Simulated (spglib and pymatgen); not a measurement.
This cell was written in a non-standard basis with a shifted origin.

```
CELL_PARAMETERS angstrom
      4.56137     0.00000     4.56137
      4.56137     4.56137     0.00000
      0.00000     0.00000     9.12274
ATOMIC_POSITIONS crystal
  F  0.75844 0.04252 0.98247
  F  0.75844 0.55040 0.98247
  F  0.25056 0.55040 0.49035
  F  0.74268 0.55040 0.49035
  F  0.74268 0.05828 0.49035
  F  0.25056 0.55040 0.98247
  Na 0.25056 0.55040 0.23641
  Rb 0.25056 0.05040 0.48641
  Rb 0.25056 0.05040 0.98641
  Sm 0.25056 0.55040 0.73641
```

Question: Determine the space group and list the independent atoms.

Answer: Cubic, point group m-3m, Pearson symbol cF40; the primitive cell holds 10 atoms. Sites, in one of the equivalent choices of origin:

Space group Fm-3m (No. 225); a = b = c = 9.123 Å, α = β = γ = 90.00°

| atom | site | symmetry | x | y | z |
|---|---|---|---|---|---|
| Rb | 8c | -43m | 0.2500 | 0.2500 | 0.2500 |
| Na | 4b | m-3m | 0.5000 | 0.5000 | 0.5000 |
| Sm | 4a | m-3m | 0.0000 | 0.0000 | 0.0000 |
| F | 24e | 4m.m | 0.0000 | 0.0000 | 0.2461 |

The structure is the DFT-relaxed one (GGA, GGA+U or r2SCAN) of Materials Project entry mp-1206690. By spglib and pymatgen, symprec 0.01 Å.
